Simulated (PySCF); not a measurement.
Gas-phase reaction: 4 Ge(CH₃)₄ + 3 CH₄ ⇌ 4 CH₃GeH₃ + 3 CH₃C(CH₃)₂CH₃

Computed with PySCF and rigid-rotor harmonic-oscillator thermochemistry at 1 bar. † marks an energy on the PBE0/def2-TZVP geometry and frequencies; other levels use their own. 6-31G* has spherical d functions here. All species are closed-shell singlets. B3LYP is the form with VWN-RPA correlation. Ge: all electrons, no relativistic terms.

ωB97X-V/def2-TZVP† gives ΔH°(298 K) = 296 kJ.

Q: What do LDA/def2-TZVP†, B3LYP/6-31G*, HF/6-31G* give?

A: LDA/def2-TZVP†: 226 kJ; B3LYP/6-31G*: 237 kJ; HF/6-31G*: 208 kJ. For scale, ΔH°(298 K) is 296 kJ at this level, 311 kJ at ωB97M-V/def2-TZVP†, and runs from -243 to 370 kJ over the 18 levels computed.
